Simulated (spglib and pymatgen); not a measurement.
Tm$_{2}$TeO$_{2}$ structure problem

```cif
data_O4Te2Tm4
_chemical_formula_sum 'Tm4 Te2 O4'
_space_group_name_H-M_alt 'P63/mmc'
_space_group_IT_number 194
_space_group_name_Hall '-P 6c 2c'
_cell_length_a 3.83268
_cell_length_b 3.83268
_cell_length_c 14.14807
_cell_angle_alpha 90.000
_cell_angle_beta 90.000
_cell_angle_gamma 120.000
loop_
_atom_site_label
_atom_site_type_symbol
_atom_site_symmetry_multiplicity
_atom_site_Wyckoff_symbol
_atom_site_fract_x
_atom_site_fract_y
_atom_site_fract_z
_atom_site_occupancy
Tm1 Tm 4 f 0.66667 0.33333 0.09672 1
Te1 Te 2 b 0.00000 0.00000 0.25000 1
O1 O 4 f 0.33333 0.66667 0.05969 1
```

Question: Compute the powder pattern for Cu Kα radiation (λ = 1.54184 Å).

Answer: Simulated powder pattern, Cu Kα, λ = 1.54184 Å (kinematic, ideal powder, no thermal factors, no anomalous dispersion; the 30 strongest lines at most, above 1 %, up to 2θ = 90°):

```tsv
2θ (°)	I/Imax (%)	hkl
25.18	8.3	(0004)
26.86	5.1	(1 0 -1 0)
27.60	58	(1 0 -1 1)
29.73	74	(1 0 -1 2)
33.00	100	(1 0 -1 3)
37.15	68	(1 0 -1 4)
38.17	33	(0006)
47.44	66	(1 1 -2 0)
51.69	1.5	(0008)
53.05	30	(1 0 -1 7)
54.46	6.9	(1 1 -2 4)
55.77	8.8	(2 0 -2 1)
57.00	11	(2 0 -2 2)
59.00	20	(2 0 -2 3)
59.20	3.3	(1 0 -1 8)
61.74	15	(2 0 -2 4)
62.45	46	(1 1 -2 6)
65.73	9.2	(1 0 -1 9)
72.65	12	(1 0 -1 10)
72.77	3.3	(1 1 -2 8)
73.89	11	(2 0 -2 7)
76.18	7.1	(2 1 -3 1)
77.23	9.2	(2 1 -3 2)
78.97	18	(2 1 -3 3)
80.00	2.1	(1 0 -1 11)
81.39	14	(2 1 -3 4)
81.67	1.7	(0 0 0 12)
84.98	4.7	(2 0 -2 9)
85.27	4.1	(1 1 -2 10)
88.34	11	(3 0 -3 0)
```

The structure is the DFT-relaxed one (GGA, GGA+U or r2SCAN) of Materials Project entry mp-1101266. Worked out with spglib and pymatgen to 0.01 Å.
